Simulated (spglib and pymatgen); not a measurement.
```cif
data_Li8Zn8
_chemical_formula_sum 'Li8 Zn8'
_space_group_name_H-M_alt 'Fd-3m :1'
_space_group_IT_number 227
_space_group_name_Hall 'F 4d 2 3 -1d'
_cell_length_a 6.06365
_cell_length_b 6.06365
_cell_length_c 6.06365
_cell_angle_alpha 90.000
_cell_angle_beta 90.000
_cell_angle_gamma 90.000
loop_
_atom_site_label
_atom_site_type_symbol
_atom_site_symmetry_multiplicity
_atom_site_Wyckoff_symbol
_atom_site_fract_x
_atom_site_fract_y
_atom_site_fract_z
_atom_site_occupancy
Li1 Li 8 a 0.00000 0.00000 0.00000 1
Zn1 Zn 8 b 0.50000 0.50000 0.50000 1
```

Q: How many optical modes are there at Γ, of which symmetry, and which show in IR and Raman spectra?

A: Point group m-3m, 4 atoms in the primitive cell, 12 modes. Γ = 2T2g + 2T1u. Acoustic: T1u. IR active: T1u. Raman active: 2T2g. Silent: none. (Labels as in phonopy's character tables, standard setting.)

Structure: Materials Project mp-1934, relaxed with DFT. Analysis: spglib and pymatgen, 0.01 Å.
